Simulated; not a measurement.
Output of an unnamed-code run (abridged):

```
WARN the atoms were moved onto the symmetric positions of the space group found under crystal.symmetry.tolerance 1.0e-5 (fractional …
WARN basis.ecutwfc = 420 eV, the default
WARN dft: RAYON_NUM_THREADS=1 ignored (pool sized by the plan → 1); use --threads N
Pseudopotentials: kind: paw
Pseudopotential: Te, paw, valence charge 16
Pseudopotential: Pb, paw, valence charge 14
Crystal: 16 atoms, lattice volume = 1169.227 Å³
Basis set: ecut = 420 eV, 22843 PW (Γ), exchange–correlation on 90×128×256 points (8 copies of the dense FFT grid, shifted against one another)
Bands: 144, of which v1, the nominal top of the filled ones, is band 120 counted from 1 (119 counted from 0)
Symmetry: 16 space group operations
Space group: Pmmn (ITA 59), of the structure as read, at distance tolerance 1.1e-4 Å
k-points: 4 of 6
Initial density: superposition of atomic densities (neutral atoms: chi_scale 0, normalization atom)
Initial wavefunctions: pseudopotential atomic-orbital guess
Eigensolver: davidson
Functional: x = pbe(κ = 0.804, μ = 0.2195149727645171), c = pbe(β = 0.06672455060314922)
SCF iter   1: F=—  HF=-151117.436109 eV  |F-HF|=—  |Δ(HF+E_count)|=         —  Δρ=1.48e-2  dr2=9.58e0  ethr=3.10e-3  ⟨swp⟩=9.8  Hψ=2750  notcnv=0  defer=2
all-band conjugate gradients solve this SCF's bands
preconditioner: auto → Resta (q_TF=auto, 2.095 Å⁻¹)
SCF iter   2: F=—  HF=-151114.958570 eV  |F-HF|=—  |Δ(HF+E_count)|=    2.48e0  S|Δr|=    0.00e0  Δρ=5.42e-3  dr2=4.27e-1  ethr=3.10e-3  ⟨swp⟩=3.0  Hψ=810  notcnv=0  defer=75
SCF iter   3: F=—  HF=-151114.925420 eV  |F-HF|=—  |Δ(HF+E_count)|=   3.32e-2  S|Δr|=    0.00e0  Δρ=2.90e-3  dr2=1.27e-1  ethr=1.78e-4  ⟨swp⟩=3.2  Hψ=1086  notcnv=0  defer=75
SCF iter   4: F=—  HF=-151114.960196 eV  |F-HF|=—  |Δ(HF+E_count)|=   3.48e-2  S|Δr|=    0.00e0  Δρ=1.35e-3  dr2=2.18e-1  ethr=5.30e-5  ⟨swp⟩=3.2  Hψ=1064  notcnv=0  defer=75
SCF iter   5: F=—  HF=-151114.933389 eV  |F-HF|=—  |Δ(HF+E_count)|=   2.68e-2  S|Δr|=    0.00e0  Δρ=4.48e-4  dr2=3.46e-3  ethr=5.30e-5  ⟨swp⟩=2.2  Hψ=618  notcnv=0  defer=75
SCF iter   6: F=—  HF=-151114.934254 eV  |F-HF|=—  |Δ(HF+E_count)|=   8.65e-4  S|Δr|=    0.00e0  Δρ=1.24e-4  dr2=2.37e-4  ethr=1.44e-6  ⟨swp⟩=2.8  Hψ=1035  notcnv=0  defer=75
SCF iter   7: F=—  HF=-151114.934401 eV  |F-HF|=—  |Δ(HF+E_count)|=   1.47e-4  S|Δr|=    0.00e0  Δρ=4.37e-5  dr2=2.35e-5  ethr=9.88e-8  ⟨swp⟩=2.0  Hψ=649  notcnv=0  defer=75
SCF iter   8: F=—  HF=-151114.934291 eV  |F-HF|=—  |Δ(HF+E_count)|=   1.10e-4  S|Δr|=    0.00e0  Δρ=1.18e-5  dr2=2.35e-6  ethr=9.81e-9  ⟨swp⟩=2.0  Hψ=881  notcnv=0  defer=75
SCF iter   9: F=—  HF=-151114.934292 eV  |F-HF|=—  |Δ(HF+E_count)|=   3.67e-7  S|Δr|=    0.00e0  Δρ=3.47e-6  dr2=2.04e-7  ethr=9.79e-10  ⟨swp⟩=2.0  Hψ=821  notcnv=0  defer=75
SCF iter  10: F=-151114.934292 eV  HF=-151114.934292 eV  |F-HF|=6.05e-9  |Δ(HF+E_count)|=   5.93e-8  S|Δr|=    0.00e0  Δρ=7.70e-7  dr2=7.45e-9  ethr=4.17e-11  ⟨swp⟩=16.0  Hψ=3431  notcnv=0
SCF 1 converged in 10 iterations: F = -151114.934292 eV  dr2 = 7.45e-9
SCF converged after 10 iterations
Stability not checked (fill_not_monotonic)
Free energy (F): -151114.934292 eV
Harris-Foulkes:  -151114.934292 eV  (|F-HF|=6.05e-9)
Internal energy: -151114.934292 eV  (E = F + TS)
E sigma→0 (E₀):  -151114.934292 eV
Fermi energy:    1.978123 eV
Step filling:    the computed levels leave a gap of 0.9580 eV = 19.2 smearing widths
--- Per-component energies (eV) ---
  E_band       = -4194.114732
  E_kinetic    = 3693.914656
  E_local      = -95315.394549  (includes V_loc(G=0)·N_el)
  E_nonlocal   = 2968.584765
  E_hartree    = 45837.340811
  E_xc         = -2616.554430
  E_vxc        = -1904.484834  (∫ρ·V_xc dr)
  E_paw        = -120506.434477  (= ΣΔE_a)
  E_vpaw       = -5311.410370  (= ΣTr[D̂ρ^β])
  E_aug_tail   = 0.000647  (compensation charges beyond the density's cutoff)
  E_ewald      = 14823.608286
  E_smearing   = 0.000000  (= −TS)
  E_closure    = -0.000000  (closes the sum)
  Σ components = -151114.934292   (vs F -151114.934292, Δ=0.00e0)
--- Forces (eV/Å), atoms counted from 1 ---
  atom   1  Te     0.00000000     0.00000000    -0.85265075
  atom   2  Te    -0.00000000     0.00000000     0.35654970
  atom   3  Te    -0.00000000    -0.00000000     0.35654970
  atom   4  Te     0.00000000     0.00000000    -0.85265075
  atom   5  Te     0.00000000    -0.00000000    -0.35654970
  atom   6  Te    -0.00000000     0.00000000     0.85265075
  atom   7  Te    -0.00000000     0.00000000     0.85265075
  atom   8  Te     0.00000000     0.00000000    -0.35654970
  atom   9  Pb    -0.00000000     0.00000000     0.80432212
  atom  10  Pb     0.00000000     0.00000000    -0.92476332
  atom  11  Pb     0.00000000     0.00000000    -0.92476332
  atom  12  Pb    -0.00000000     0.00000000     0.80432212
  atom  13  Pb    -0.00000000     0.00000000     0.92476332
  atom  14  Pb     0.00000000    -0.00000000    -0.80432212
  atom  15  Pb     0.00000000    -0.00000000    -0.80432212
  atom  16  Pb    -0.00000000     0.00000000     0.92476332
  max |Σ_I F_I| component: 1.11e-16 eV/Å
--- Stress (GPa, compression-positive) ---
       -1.226894       0.000000       0.000000
        0.000000      -0.919680       0.000000
        0.000000       0.000000      -1.081421
  P = ⅓ Tr σ = -1.0760 GPa (-10.760 kbar)
  The stress holds the Pulay correction. Without it, at fixed plane waves, as pw.x and ABINIT print it: P = -1.0874 GPa
--- Band table (eV) ---
  k-point 0: bands = ["-34.6551", "-34.6551", "-34.6550", "-34.6549", "-34.6519", "-34.6518", "-34.6515", "-34.6515", "-34.6286", "-34.6285", "-34.6285", "-34.6283", "-34.6248", "-34.6246", "-34.6246", "-34.6245", "-34.6217", "-34.6216", "-34.6215", [...]
  k-point 1: bands = ["-34.6551", "-34.6551", "-34.6550", "-34.6550", "-34.6517", "-34.6517", "-34.6517", "-34.6517", "-34.6286", "-34.6286", "-34.6284", "-34.6284", "-34.6247", "-34.6247", "-34.6245", "-34.6245", "-34.6216", "-34.6216", "-34.6215", [...]
  k-point 2: bands = ["-34.6551", "-34.6551", "-34.6550", "-34.6549", "-34.6519", "-34.6519", "-34.6515", "-34.6515", "-34.6285", "-34.6285", "-34.6285", "-34.6284", "-34.6247", "-34.6246", "-34.6246", "-34.6246", "-34.6216", "-34.6216", "-34.6215", [...]
  k-point 3: bands = ["-34.6550", "-34.6550", "-34.6550", "-34.6550", "-34.6517", "-34.6517", "-34.6517", "-34.6517", "-34.6285", "-34.6285", "-34.6284", "-34.6284", "-34.6247", "-34.6247", "-34.6246", "-34.6246", "-34.6216", "-34.6216", "-34.6215", [...]
```

The structure:

```xyz
16
Lattice="6.6072 0.0000 0.0000 0.0000 9.3440 0.0000 0.0000 0.0000 18.9386" Properties=species:S:1:pos:R:3 pbc="T T T"
Te     0.0000     5.8400     8.3129
Te     3.3036     3.5040     6.0000
Te     3.3036     8.1760     6.0000
Te     0.0000     1.1680     8.3129
Te     0.0000     1.1680    12.9386
Te     3.3036     8.1760    10.6258
Te     3.3036     3.5040    10.6258
Te     0.0000     5.8400    12.9386
Pb     0.0000     8.1760     6.0000
Pb     3.3036     1.1680     8.3129
Pb     3.3036     5.8400     8.3129
Pb     0.0000     3.5040     6.0000
Pb     0.0000     3.5040    10.6258
Pb     3.3036     5.8400    12.9386
Pb     3.3036     1.1680    12.9386
Pb     0.0000     8.1760    10.6258
```

Q: What input produced this log?

A: Other spellings and defaults could give the same log, and not every line can be read from it. The input that was run (DFT, PBE, plane waves, PAW files):

Input for the unnamed code:
```yaml
# PbTe
crystal:
  lattice:
    - [6.607208, 0.000000, 0.000000]
    - [0.000000, 9.344003, 0.000000]
    - [0.000000, 0.000000, 18.938600]
  atoms:
    - { symbol: Te, position: [0.000000, 0.625000, 0.438940] }
    - { symbol: Te, position: [0.500000, 0.375000, 0.316813] }
    - { symbol: Te, position: [0.500000, 0.875000, 0.316813] }
    - { symbol: Te, position: [0.000000, 0.125000, 0.438940] }
    - { symbol: Te, position: [0.000000, 0.125000, 0.683187] }
    - { symbol: Te, position: [0.500000, 0.875000, 0.561066] }
    - { symbol: Te, position: [0.500000, 0.375000, 0.561066] }
    - { symbol: Te, position: [0.000000, 0.625000, 0.683187] }
    - { symbol: Pb, position: [0.000000, 0.875000, 0.316813] }
    - { symbol: Pb, position: [0.500000, 0.125000, 0.438940] }
    - { symbol: Pb, position: [0.500000, 0.625000, 0.438940] }
    - { symbol: Pb, position: [0.000000, 0.375000, 0.316813] }
    - { symbol: Pb, position: [0.000000, 0.375000, 0.561066] }
    - { symbol: Pb, position: [0.500000, 0.625000, 0.683187] }
    - { symbol: Pb, position: [0.500000, 0.125000, 0.683187] }
    - { symbol: Pb, position: [0.000000, 0.875000, 0.561066] }
kpoints:
  mp_grid:
    grid: [3, 2, 1]
hamiltonian:
  xc: pbe
  pseudopotentials:
    paw: { folder: ./paw }
    kind: paw
scf:
  occupations:
    method: cold
    width: 0.05
output:
  forces: true
  eigenvalues: true
  stress: true
```

The starting cell comes from a database of computed structures (which also holds hypothetical and non-ambient phases and stackings), without a prior relaxation at this level. The slab is cut from that crystal, and its faces are unrelaxed. Its lattice was rescaled in the plane by a random factor within 2.5 % of one. Spin-orbit coupling is off. Spin polarisation is off, though cut faces can carry moments; a gap of a slab can lie between surface states.

The unnamed code is a program for electronic structure.
